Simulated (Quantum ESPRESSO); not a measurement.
ZrO2, space group P4₂/nmc (No. 137):

```xyz
6
Lattice="3.5642 0.0000 0.0000 0.0000 3.5642 0.0000 0.0000 0.0000 5.3297" Properties=species:S:1:pos:R:3 pbc="T T T"
Zr     0.0000     0.0000     0.0000
Zr     1.7821     1.7821     2.6648
O      0.0000     1.7821     1.6314
O      0.0000     1.7821     4.2963
O      1.7821     0.0000     1.0334
O      1.7821     0.0000     3.6982
```
The cell was made here from a computed Materials Project entry: strained by +2 % along the unique axis and by -1 % across it, atoms relaxed (PBE without dispersion, pw.x of a modified build of Quantum ESPRESSO, symmetry kept). The parent is ZrO2 in P4₂/nmc. Stability against distortions was not tested. The run has no spin polarisation.

| site | Wyckoff letter | site symmetry |
|---|---|---|
| Zr | a | -4m2 |
| O | d | 2mm |

Cores are frozen. Against all-electron runs on small test molecules, this scheme's |Vzz| missed by −2 to +6 % on O. Zr had no test against all-electron runs.

**Question.** Where does symmetry force the field gradient to vanish or to be axial, and what does a PBE PAW density (pw.x of Quantum ESPRESSO, JTH datasets) with the all-electron reconstruction of Petrilli and co-workers give?

**Answer.** 
| site | by symmetry | Vzz (a.u.) | η_Q |
|---|---|---|---|
| Zr | axial, η = 0 (an axis of order 3 or more) | 0.569 | 0.00 |
| O | η is free | -0.082 | 0.48 |
